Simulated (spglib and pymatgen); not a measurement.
Input:

```cif
data_Ag2Cl2
_chemical_formula_sum 'Ag2 Cl2'
_space_group_name_H-M_alt 'P 1'
_space_group_IT_number 1
_cell_length_a 5.86311
_cell_length_b 5.86311
_cell_length_c 3.92404
_cell_angle_alpha 90.000
_cell_angle_beta 90.000
_cell_angle_gamma 142.783
loop_
_space_group_symop_operation_xyz
  'x, y, z'
loop_
_atom_site_label
_atom_site_type_symbol
_atom_site_fract_x
_atom_site_fract_y
_atom_site_fract_z
_atom_site_occupancy
Ag1 Ag 0.39656 0.60344 0.75000 1
Ag2 Ag 0.60344 0.39656 0.25000 1
Cl1 Cl 0.86545 0.13455 0.25000 1
Cl2 Cl 0.13455 0.86545 0.75000 1
```

**Question.** Find the space group, the conventional cell and the occupied Wyckoff positions.

**Answer.** Orthorhombic, point group mmm, Pearson symbol oS8; the primitive cell holds 4 atoms. Sites, in one of the equivalent choices of origin:

Space group Cmcm (No. 63); a = 3.742 Å, b = 11.113 Å, c = 3.924 Å, α = β = γ = 90.00°

```json
[
 {"atom": "Ag", "site": "4c", "symmetry": "m2m", "x": "0.0000", "y": "0.3966", "z": "0.2500"},
 {"atom": "Cl", "site": "4c", "symmetry": "m2m", "x": "0.0000", "y": "0.1345", "z": "0.2500"}
]
```

Structure: Materials Project mp-570858, relaxed with DFT. Worked out with spglib and pymatgen to 0.01 Å.
